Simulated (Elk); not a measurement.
## Magnetic state of MnI from several starts

Aim: find out whether MnI carries moments, and which collinear order costs least.

Program: Elk 11.2.3 (patched build). Level of theory: LDA (Perdew-Wang); all-electron APW+lo, Dirac cores, scalar-relativistic bands. Results are calculated unless marked as measured.

Report form: the programs' logs are mostly left out.

## Step 1: The starting structure

The structure is cubic, space group F-43m (No. 216). Conventional cell: a = 6.169 Å, b = 6.169 Å, c = 6.169 Å, α = 90.00°, β = 90.00°, γ = 90.00°. Nearest to Mn lie 4 I at 2.67 Å. Nearest to I lie 4 Mn at 2.67 Å. invented: CuI (F-43m) with Mn for Cu. Farther neighbours and most contacts between anions are not listed.

As a file:

```cif
data_structure
_symmetry_space_group_name_H-M 'P 1'
_symmetry_Int_Tables_number 1
_cell_length_a 4.3624
_cell_length_b 4.3624
_cell_length_c 4.3624
_cell_angle_alpha 60.000
_cell_angle_beta 60.000
_cell_angle_gamma 60.000
_cell_volume 58.70
loop_
_atom_site_label
_atom_site_type_symbol
_atom_site_fract_x
_atom_site_fract_y
_atom_site_fract_z
_atom_site_occupancy
Mn1 Mn 0.25000 0.25000 0.25000 1
I2 I 0.00000 0.00000 0.00000 1
```

The cell is a made-up one and need not be a known phase.

## Step 2: Order 1, typed as ferro +

Parallel moments need no larger cell; this start tests for a ferromagnetic state only.

The last three numbers of an atom's line are a seed field in its sphere. It points against the wanted moment and shrinks by the factor reducebf each loop.

The input, elk.in:

```
tasks
  0
  33
  73

xctype
  3

rgkmax
  7.0

nempty
  12

swidth
  0.003

reducebf
  0.6

epsengy
  1e-05

maxscl
  100

lmaxi
  3

spinpol
  .true.

sppath
  './'

avec
  0.00000000000 5.82917014649 5.82917014649
  5.82917014649 0.00000000000 5.82917014649
  5.82917014649 5.82917014649 0.00000000000

atoms
  2
  'Mn.in'
  1
  0.2500000000 0.2500000000 0.2500000000   0.000000 0.000000 -0.675000
  'I.in'
  1
  0.0000000000 0.0000000000 0.0000000000   0.000000 0.000000 0.000000

ngridk
  6 6 6

plot3d
  0 0 0
  1 0 0
  0 1 0
  0 0 1
  22 22 22
```

On the command line:

```console
$ OMP_NUM_THREADS=4 elk
```

It took 19 s on 4 threads of Arm Neoverse V2, shared host; peak memory 0.18 GiB.

Numbers from this step:

```
density of states at the Fermi level : 2.942 states/eV/cell
moment between the spheres           : 0.2543 μB
magnetization                        : 4.009 μB
final state                          : ferromagnetic
largest moment                       : 3.694 μB
```

After 19 cycles the largest moment stands at 3.69 μB.

## Step 3: Start 2: antiferro q=(0,0,1/2) +-

An opposed order shows whether the pairs that it reverses prefer unlike signs.

The cell is doubled to 4 atoms to hold this order. Its mesh is chosen so that both cells sample the same points.

The input, elk.in:

```
tasks
  0

xctype
  3

rgkmax
  7.0

nempty
  12

swidth
  0.003

reducebf
  0.6

epsengy
  1e-05

maxscl
  100

lmaxi
  3

spinpol
  .true.

sppath
  './'

avec
  0.00000000000 5.82917014649 5.82917014649
  5.82917014649 0.00000000000 5.82917014649
  11.65834029299 11.65834029299 0.00000000000

atoms
  2
  'Mn.in'
  2
  0.2500000000 0.2500000000 0.1250000000   0.000000 0.000000 -0.675000
  0.2500000000 0.2500000000 0.6250000000   0.000000 0.000000 0.675000
  'I.in'
  2
  0.0000000000 0.0000000000 0.0000000000   0.000000 0.000000 0.000000
  0.0000000000 0.0000000000 0.5000000000   0.000000 0.000000 0.000000

ngridk
  6 6 3
```

On the command line:

```console
$ OMP_NUM_THREADS=4 elk
```

It took 1.7 min on 4 threads; peak memory 0.37 GiB; 6.7 min of CPU time.

Spin moment in the muffin-tin sphere by atom:

```
atom  spin moment in the muffin-tin sphere (μB)
 Mn1                                       3.56
 Mn2                                      -3.56
  I3                                       0.02
  I4                                      -0.02
```

Numbers from this step:

```
density of states at the Fermi level : 6.538 states/eV/cell
moment between the spheres           : 0 μB
magnetization                        : 0 μB
final state                          : antiferromagnetic
```

It lies 50.8 meV a seeded atom over the first start, and its largest moment is 3.56 μB against 3.69 μB.

## Step 4: Order 3, typed as antiferro q=(0,1/2,1/2) +-

This order needs a doubled cell of 4 atoms. Its mesh is chosen so that both cells sample the same points.

The input, elk.in:

```
tasks
  0

xctype
  3

rgkmax
  7.0

nempty
  12

swidth
  0.003

reducebf
  0.6

epsengy
  1e-05

maxscl
  100

lmaxi
  3

spinpol
  .true.

sppath
  './'

avec
  0.00000000000 5.82917014649 5.82917014649
  11.65834029299 0.00000000000 11.65834029299
  11.65834029299 5.82917014649 5.82917014649

atoms
  2
  'Mn.in'
  2
  0.2500000000 0.0000000000 0.2500000000   0.000000 0.000000 -0.675000
  0.2500000000 0.5000000000 0.2500000000   0.000000 0.000000 0.675000
  'I.in'
  2
  0.0000000000 0.0000000000 0.0000000000   0.000000 0.000000 0.000000
  0.0000000000 0.5000000000 0.0000000000   0.000000 0.000000 0.000000

ngridk
  6 3 6
```

On the command line:

```console
$ OMP_NUM_THREADS=4 elk
```

Run time: 1.7 min. Hardware: 4 threads; peak memory 0.38 GiB; 6.4 min of CPU time.

Spin moment in the muffin-tin sphere by atom:

```
atom  spin moment in the muffin-tin sphere (μB)
 Mn1                                       3.50
 Mn2                                      -3.50
  I3                                       0.00
  I4                                       0.00
```

Read from the output:

```yaml
density_of_states_at_the_fermi_level: 9.090 states/eV/cell
moment_between_the_spheres: 0 μB
magnetization: 0 μB
final_state: antiferromagnetic
```

It lies 80.2 meV a seeded atom over the first start, and its largest moment is 3.50 μB against 3.69 μB.

## Step 5: Run 4 (no spin polarisation)

A run without seeds gives the energy of the state without moments.

The input, elk.in:

```
tasks
  0

xctype
  3

rgkmax
  7.0

nempty
  12

swidth
  0.003

epsengy
  1e-05

maxscl
  100

lmaxi
  3

sppath
  './'

avec
  0.00000000000 5.82917014649 5.82917014649
  5.82917014649 0.00000000000 5.82917014649
  5.82917014649 5.82917014649 0.00000000000

atoms
  2
  'Mn.in'
  1
  0.2500000000 0.2500000000 0.2500000000   0.000000 0.000000 0.000000
  'I.in'
  1
  0.0000000000 0.0000000000 0.0000000000   0.000000 0.000000 0.000000

ngridk
  6 6 6
```

On the command line:

```console
$ OMP_NUM_THREADS=4 elk
```

Elapsed: 4.2 s, on 4 threads; peak memory 0.08 GiB; 13 s of CPU time.

Read from the output:

* density of states at the Fermi level: 5.415 states/eV/cell
* final state: non-magnetic (no spin polarisation)

It lies 1288 meV a seeded atom over the first start.

## Step 6: Ranking

These are free energies at a smearing of 0.0816 eV, so its entropy term is in the differences. They are divided by the number of seeded atoms, so that cells of unlike size compare. Wavevectors q in the names are fractions of the reciprocal vectors of the first run's cell.

Orders:

```
                     start        final state  typed order kept  energy over the lowest (meV a seeded atom)  largest sphere moment (μB)  net moment (μB a primitive cell)  DOS at the Fermi level (states/eV a primitive cell)  mesh matched  CPU time (s)
                   ferro +      ferromagnetic               yes                                           0                       3.694                             4.009                                                2.942           yes         66.57
  antiferro q=(0,0,1/2) +-  antiferromagnetic               yes                                       50.77                       3.556                                 0                                                3.269           yes         403.3
antiferro q=(0,1/2,1/2) +-  antiferromagnetic               yes                                       80.23                       3.498                                 0                                                4.545           yes         383.5
      no spin polarisation       non-magnetic                 -                                        1288                           0                                 0                                                5.415           yes         12.96
```

## Step 7: The lowest state with spin–orbit coupling

Orbital moments arise only with spin–orbit coupling, and measured moments hold them.

The run goes on from the saved lowest state, with the moments along the z axis of the cell.

elk.in: that of step 5 with these lines changed.

```diff
@@ -1,3 +1,4 @@
 tasks
-  0
+  1
+  15
 
@@ -15,2 +16,5 @@
 
+reducebf
+  0.6
+
 epsengy
@@ -23,2 +27,11 @@
   3
+
+spinpol
+  .true.
+
+spinorb
+  .true.
+
+cmagz
+  .true.
 
@@ -36,3 +49,3 @@
   1
-  0.2500000000 0.2500000000 0.2500000000   0.000000 0.000000 0.000000
+  0.2500000000 0.2500000000 0.2500000000   0.000000 0.000000 -0.000675
   'I.in'
```

On the command line:

```console
$ OMP_NUM_THREADS=4 elk
```

Elapsed: 31 s, on 4 threads; peak memory 0.19 GiB; 2 min of CPU time.

This step gave:

```
density of states at the Fermi level : 2.928 states/eV/cell
moment between the spheres           : 0.2544 μB
magnetization                        : 4.006 μB
final state                          : ferromagnetic
largest moment                       : 3.691 μB
```

Orbital moment <L> in the sphere by atom:

```
atom  x (μB)  y (μB)   z (μB)    size
 Mn1  0.0000  0.0000   0.0763  0.0763
  I2  0.0000  0.0000  -0.0031  0.0031
```

## Step 8: Summary of results

```yaml
lowest_state_found: ferromagnetic (typed ferro +)
largest_site_moment: 3.69 μB
next_state: antiferromagnetic, 50.8 meV a seeded atom higher
energy_gained_by_spin_polarisation: 1288 meV a seeded atom
with_spin_orbit_coupling_largest_spin_moment_and_its_orbital_moment: 3.69 and 0.0763 μB
```

The lowest state found is ferromagnetic, reached from the start ferro +, with moments up to 3.69 μB. The next state costs 51 meV a seeded atom. Forming the largest moments gains far more than ordering them, so they should outlast the ordering temperature. The orbital moment is parallel to the spin. Only 4 starts are shown; other collinear patterns, canted and longer-period orders are not.

[Logs and program files are shortened in this print: banners, set-up blocks, solver, clock and traceback lines can be left out without a mark of their own.]

[Logs are printed without paths, hosts, clocks, repeated set-up lines and the standing remarks that a program may print on its own settings, such as how far it seeks lower states.]

[Hosts, paths, dates, database ids (printed as entryN), source tags and the programs' standing remarks are cut or masked in the printed files.]

[Where a cell is said to come from a database of computed structures, the database is the Materials Project.]
